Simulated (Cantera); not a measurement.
Cantera run:

```python
import numpy as np
import cantera as ct

gas_names = """
    O2 F2
""".split()
cond_names = """
    Li(L) LiF(s) Li2O(s)
""".split()


# ... load() reads the species with a 1 bar reference pressure and builds the phases ...
species = {s.name: s for s in load("nasa_gas.yaml", gas_names) + load("nasa_condensed.yaml", cond_names)}
T = 1050
g = {n: (s.thermo.h(T) - T * s.thermo.s(T)) / (ct.gas_constant * T * np.log(10)) for n, s in species.items()}
valid = cond_names  # the entries whose range holds T


def stable(la, lb):
    # potentials (over RT ln 10) of the two non-metals from log10 p(O2) and log10 p(F2) in bar
    mu = {}
    mu["O"] = (g["O2"] + la) / 2
    mu["F"] = (g["F2"] + lb) / 2
    cost = {}
    for n in valid:
        c = species[n].composition
        cost[n] = (g[n] - sum(c.get(e, 0) * m for e, m in mu.items())) / c["Li"]
    return min(cost, key=cost.get)


results = []
for lb in [1, -2.7, -6.4, -10.1, -13.8, -17.5, -21.2, -24.9, -28.6, -32.3, -36]:
    row = [stable(la, lb) for la in [-39, -37.3, -35.6, -33.9, -32.2, -30.5, -28.8, -27.1, -25.4, -23.7, -22, -20.3, -18.7, -17, -15.3, -13.6, -11.9, -10.2, -8.5, -6.8, -5.1, -3.4, -1.7, 0]]
    results.append(row)
    print(f"{lb:6.1f}  " + " ".join(f"{valid.index(n):x}" for n in row))
print("key: " + ", ".join(f"{i:x} {n}" for i, n in enumerate(valid)))
```

Output:

```
   1.0  1 1 1 1 1 1 1 1 1 1 1 1 1 1 1 1 1 1 1 1 1 1 1 1
  -2.7  1 1 1 1 1 1 1 1 1 1 1 1 1 1 1 1 1 1 1 1 1 1 1 1
  -6.4  1 1 1 1 1 1 1 1 1 1 1 1 1 1 1 1 1 1 1 1 1 1 1 1
 -10.1  1 1 1 1 1 1 1 1 1 1 1 1 1 1 1 1 1 1 1 1 1 1 1 1
 -13.8  1 1 1 1 1 1 1 1 1 1 1 1 1 1 1 1 1 1 1 1 1 1 1 1
 -17.5  1 1 1 1 1 1 1 1 1 1 1 1 1 1 1 1 1 1 1 1 1 1 1 1
 -21.2  1 1 1 1 1 1 1 1 1 1 1 1 1 1 1 1 1 1 1 1 1 1 1 1
 -24.9  1 1 1 1 1 1 1 1 1 1 1 1 1 1 1 1 1 1 1 1 1 1 1 1
 -28.6  1 1 1 1 1 1 1 1 1 1 1 1 1 1 1 1 1 1 1 1 1 1 1 2
 -32.3  1 1 1 1 1 1 1 1 1 1 1 1 1 1 1 1 1 1 1 2 2 2 2 2
 -36.0  1 1 1 1 1 1 1 1 1 1 1 1 1 1 1 2 2 2 2 2 2 2 2 2
key: 0 Li(L), 1 LiF(s), 2 Li2O(s)
```

Source: NASA polynomial tables (part measured, part estimated), evaluated in Cantera. Not in the tables: the peroxide.
